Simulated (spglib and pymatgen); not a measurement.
```
Pr3AsS5Cl2
1.0
   11.09790    -3.49444     0.00000
   11.09790     3.49444     0.00000
   -1.09084     0.00000     7.02991
Pr As S Cl
6 2 10 4
Direct
  0.70740   0.29340   0.50110
  0.29340   0.70740   0.00110
  0.43760   0.85680   0.48470
  0.85680   0.43760   0.98470
  0.54890   0.14550   0.84840
  0.14550   0.54890   0.34840
  0.60990   0.99250   0.29280
  0.99250   0.60990   0.79280
  0.52140   0.63180   0.74580
  0.63180   0.52140   0.24580
  0.47810   0.36270   0.17930
  0.36270   0.47810   0.67930
  0.68030   0.78670   0.82230
  0.78670   0.68030   0.32230
  0.34700   0.18480   0.48250
  0.18480   0.34700   0.98250
  0.80350   0.95290   0.51770
  0.95290   0.80350   0.01770
  0.23320   0.03100   0.11950
  0.03100   0.23320   0.61950
  0.11750   0.89830   0.36780
  0.89830   0.11750   0.86780
```

Q: Give the reciprocal lattice vectors (with 2π) and the volume of the Brillouin zone.

A: rows in 1/Å:
```
 0.2831  -0.8990   0.0439
 0.2831   0.8990   0.0439
 0.0000   0.0000   0.8938
```

Zone volume 0.4549 Å⁻³.

Q: How many irreducible k-points remain of a Γ-centred 6×6×6 mesh, with time reversal?

A: 68 of 216.

Structure: Materials Project mp-1190453, relaxed with DFT. By spglib and pymatgen, symprec 0.01 Å.
